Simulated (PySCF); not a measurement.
Computed IR spectrum (relative IR intensity) of a molecule C₄H₇FO. Coordinates come from a TPSSh-D3(BJ)/def2-SVP optimisation. Other conformers were not sampled. Level of theory: TPSSh-D3(BJ)/def2-SVP in PySCF. Harmonic, unscaled wavenumbers; measured fundamentals usually lie a few per cent lower.

```json
[
 {"ν (cm⁻¹)": "100", "relative intensity": "5.0"},
 {"ν (cm⁻¹)": "200", "relative intensity": "3.2"},
 {"ν (cm⁻¹)": "311", "relative intensity": "11"},
 {"ν (cm⁻¹)": "326", "relative intensity": "11"},
 {"ν (cm⁻¹)": "414", "relative intensity": "64"},
 {"ν (cm⁻¹)": "419", "relative intensity": "50"},
 {"ν (cm⁻¹)": "546", "relative intensity": "14"},
 {"ν (cm⁻¹)": "741", "relative intensity": "16"},
 {"ν (cm⁻¹)": "758", "relative intensity": "6.7"},
 {"ν (cm⁻¹)": "881", "relative intensity": "8.5"},
 {"ν (cm⁻¹)": "908", "relative intensity": "4.4"},
 {"ν (cm⁻¹)": "938", "relative intensity": "21"},
 {"ν (cm⁻¹)": "996", "relative intensity": "11"},
 {"ν (cm⁻¹)": "1049", "relative intensity": "12"},
 {"ν (cm⁻¹)": "1055", "relative intensity": "45"},
 {"ν (cm⁻¹)": "1069", "relative intensity": "5.1"},
 {"ν (cm⁻¹)": "1094", "relative intensity": "100"},
 {"ν (cm⁻¹)": "1192", "relative intensity": "9.8"},
 {"ν (cm⁻¹)": "1298", "relative intensity": "44"},
 {"ν (cm⁻¹)": "1354", "relative intensity": "30"},
 {"ν (cm⁻¹)": "1374", "relative intensity": "8.4"},
 {"ν (cm⁻¹)": "1432", "relative intensity": "5.0"},
 {"ν (cm⁻¹)": "1437", "relative intensity": "50"},
 {"ν (cm⁻¹)": "1509", "relative intensity": "9.4"},
 {"ν (cm⁻¹)": "2982", "relative intensity": "63"},
 {"ν (cm⁻¹)": "3105", "relative intensity": "20"},
 {"ν (cm⁻¹)": "3129", "relative intensity": "7.6"},
 {"ν (cm⁻¹)": "3134", "relative intensity": "3.5"},
 {"ν (cm⁻¹)": "3236", "relative intensity": "4.2"},
 {"ν (cm⁻¹)": "3763", "relative intensity": "34"}
]
```

Q: Pick the molecule that these values belong to.
(A) CC[C@@H](F)C=O
(B) C/C=C(\F)OC
(C) OC[C@H]1C[C@@H]1F
(D) OCC1(F)CC1

A: D, OCC1(F)CC1
